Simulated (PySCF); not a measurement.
Gas-phase reaction: SnCl₄ + 2 F₂ = SnF₄ + 2 Cl₂

Method: PySCF energies plus ideal-gas RRHO corrections (1 bar). † marks an energy on the PBE0/def2-TZVP geometry and frequencies; other levels use their own. CCSD(T) freezes the core. All species are closed-shell singlets. Sn: scalar-relativistic def2 core potential, no spin-orbit coupling. CCSD(T) isn't extrapolated to the basis-set limit.

```tsv
level	ΔH°(298 K), kJ
BLYP/def2-TZVP†	___
CCSD(T)/def2-SVP†	___
HF/def2-TZVP†	___
M06-2X/def2-TZVP†	-607
PBE/def2-TZVP†	-549
PBE0/def2-TZVP	___
ωB97M-V/def2-TZVP†	-568
ωB97X-V/def2-TZVP†	-566
```

Q: Fill in the missing entries.

A: 
- BLYP/def2-TZVP†, ΔH°(298 K), kJ: -569
- CCSD(T)/def2-SVP†, ΔH°(298 K), kJ: -486
- HF/def2-TZVP†, ΔH°(298 K), kJ: -622
- PBE0/def2-TZVP, ΔH°(298 K), kJ: -561
